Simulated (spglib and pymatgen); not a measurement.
Li2MnBr4 in Cmmm

Space group Cmmm (No. 65); a = 7.7710 Å, b = 11.0070 Å, c = 3.8642 Å, α = β = γ = 90.00°

| atom | site | symmetry | x | y | z |
|---|---|---|---|---|---|
| Li | 4f | ..2/m | 0.2500 | 0.2500 | 0.5000 |
| Mn | 2a | mmm | 0.0000 | 0.0000 | 0.0000 |
| Br | 4h | 2mm | 0.2591 | 0.5000 | 0.5000 |
| Br | 4i | m2m | 0.0000 | 0.2436 | 0.0000 |

Problem. How many optical modes are there at Γ, of which symmetry, and which show in IR and Raman spectra?

Solution. Point group mmm, 7 atoms in the primitive cell, 21 modes. Γ = 2Ag + 2B1g + B2g + B3g + Au + 4B1u + 5B2u + 5B3u. Acoustic: B1u + B2u + B3u. IR active: 3B1u + 4B2u + 4B3u. Raman active: 2Ag + 2B1g + B2g + B3g. Silent: Au. (Labels as in phonopy's character tables, standard setting.)

Structure: Materials Project mp-28250, relaxed with DFT. Analysis: spglib and pymatgen, 0.01 Å.
